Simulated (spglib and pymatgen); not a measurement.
# LiCr(GeO3)2: one structure

An unreduced description of a crystal follows.

```yaml
crystal:
  lattice:
    - [-1.98489, 0.00000, 5.11359]
    - [7.04778, -4.27607, -5.11359]
    - [12.11067, 0.00000, -5.11359]
  atoms:
    - { symbol: Cr, position: [0.87640, 0.15193, 0.11197] }
    - { symbol: Cr, position: [0.54714, 0.49341, 0.94123] }
    - { symbol: Ge, position: [0.76906, 0.51327, 0.64157] }
    - { symbol: Ge, position: [0.07846, 0.13207, 0.83217] }
    - { symbol: Ge, position: [0.65448, 0.13207, 0.41163] }
    - { symbol: Ge, position: [0.34508, 0.51327, 0.22103] }
    - { symbol: Li, position: [0.23757, 0.87427, 0.75080] }
    - { symbol: Li, position: [0.18597, 0.77107, 0.30240] }
    - { symbol: O, position: [0.78748, 0.75895, 0.95167] }
    - { symbol: O, position: [0.57234, 0.75895, 0.66525] }
    - { symbol: O, position: [0.74170, 0.25969, 0.69644] }
    - { symbol: O, position: [0.85120, 0.88639, 0.38795] }
    - { symbol: O, position: [0.63606, 0.88639, 0.10153] }
    - { symbol: O, position: [0.37531, 0.13977, 0.01510] }
    - { symbol: O, position: [0.04823, 0.50557, 0.03810] }
    - { symbol: O, position: [0.68184, 0.38565, 0.35676] }
    - { symbol: O, position: [0.30468, 0.38565, 0.63346] }
    - { symbol: O, position: [0.36533, 0.13977, 0.22100] }
    - { symbol: O, position: [0.11886, 0.25969, 0.41974] }
    - { symbol: O, position: [0.05821, 0.50557, 0.83220] }
```

Determine the space group and list the independent atoms.

Monoclinic, point group 2/m, Pearson symbol mS40; the primitive cell holds 20 atoms. Sites, in one of the equivalent choices of origin:

Space group C2/c (No. 15); a = 10.126 Å, b = 8.552 Å, c = 5.485 Å, α = γ = 90.00°, β = 111.21°

```
atom  site  symmetry       x       y       z
----  ----  --------  ------  ------  ------
Li      4e         2  0.0000  0.7242  0.2500
Cr      4e         2  0.0000  0.0854  0.2500
Ge      8f         1  0.2103  0.4047  0.2517
O       8f         1  0.1030  0.0914  0.6421
O       8f         1  0.1432  0.2181  0.2144
O       8f         1  0.3617  0.0315  0.0769
```

Coordinates from mp-1105411 of the Materials Project (computed, not measured). Analysis: spglib and pymatgen, 0.01 Å.
